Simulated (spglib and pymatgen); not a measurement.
## BaHg₆: a form to analyse

```yaml
crystal:
  lattice:
    - [13.74621, 0.00000, 0.00000]
    - [0.00000, 5.39611, 0.00000]
    - [0.00000, 0.00000, 10.59170]
  atoms:
    - { symbol: Ba, position: [0.81711, 0.25000, 0.12828] }
    - { symbol: Ba, position: [0.18289, 0.75000, 0.87172] }
    - { symbol: Ba, position: [0.68289, 0.75000, 0.62828] }
    - { symbol: Ba, position: [0.31711, 0.25000, 0.37172] }
    - { symbol: Hg, position: [0.00602, 0.25000, 0.89134] }
    - { symbol: Hg, position: [0.99398, 0.75000, 0.10866] }
    - { symbol: Hg, position: [0.49398, 0.75000, 0.39134] }
    - { symbol: Hg, position: [0.50602, 0.25000, 0.60866] }
    - { symbol: Hg, position: [0.81177, 0.25000, 0.76537] }
    - { symbol: Hg, position: [0.18823, 0.75000, 0.23463] }
    - { symbol: Hg, position: [0.68823, 0.75000, 0.26537] }
    - { symbol: Hg, position: [0.31177, 0.25000, 0.73463] }
    - { symbol: Hg, position: [0.84136, 0.25000, 0.48954] }
    - { symbol: Hg, position: [0.15864, 0.75000, 0.51046] }
    - { symbol: Hg, position: [0.65864, 0.75000, 0.98954] }
    - { symbol: Hg, position: [0.34136, 0.25000, 0.01046] }
    - { symbol: Hg, position: [0.63356, 0.25000, 0.38685] }
    - { symbol: Hg, position: [0.36644, 0.75000, 0.61315] }
    - { symbol: Hg, position: [0.86644, 0.75000, 0.88685] }
    - { symbol: Hg, position: [0.13356, 0.25000, 0.11315] }
    - { symbol: Hg, position: [0.59940, 0.25000, 0.85931] }
    - { symbol: Hg, position: [0.40060, 0.75000, 0.14069] }
    - { symbol: Hg, position: [0.90060, 0.75000, 0.35931] }
    - { symbol: Hg, position: [0.09940, 0.25000, 0.64069] }
    - { symbol: Hg, position: [0.54095, 0.25000, 0.13348] }
    - { symbol: Hg, position: [0.45905, 0.75000, 0.86652] }
    - { symbol: Hg, position: [0.95905, 0.75000, 0.63348] }
    - { symbol: Hg, position: [0.04095, 0.25000, 0.36652] }
```

**Question.** Convert this structure to an XYZ file.

**Answer.** 
```xyz
28
Lattice="13.7462 0.0000 0.0000 0.0000 5.3961 0.0000 0.0000 0.0000 10.5917" Properties=species:S:1:pos:R:3 pbc="T T T"
Ba    11.2322     1.3490     1.3587
Ba     2.5140     4.0471     9.2330
Ba     9.3871     4.0471     6.6546
Ba     4.3591     1.3490     3.9371
Hg     0.0828     1.3490     9.4408
Hg    13.6635     4.0471     1.1509
Hg     6.7904     4.0471     4.1450
Hg     6.9559     1.3490     6.4467
Hg    11.1588     1.3490     8.1066
Hg     2.5874     4.0471     2.4851
Hg     9.4606     4.0471     2.8107
Hg     4.2857     1.3490     7.7810
Hg    11.5655     1.3490     5.1851
Hg     2.1807     4.0471     5.4066
Hg     9.0538     4.0471    10.4809
Hg     4.6924     1.3490     0.1108
Hg     8.7090     1.3490     4.0974
Hg     5.0372     4.0471     6.4943
Hg    11.9103     4.0471     9.3932
Hg     1.8359     1.3490     1.1985
Hg     8.2395     1.3490     9.1016
Hg     5.5067     4.0471     1.4901
Hg    12.3798     4.0471     3.8057
Hg     1.3664     1.3490     6.7860
Hg     7.4360     1.3490     1.4138
Hg     6.3102     4.0471     9.1779
Hg    13.1833     4.0471     6.7096
Hg     0.5629     1.3490     3.8821
```

Structure: Materials Project mp-1193593, relaxed with DFT. Analysis: spglib and pymatgen, 0.01 Å.
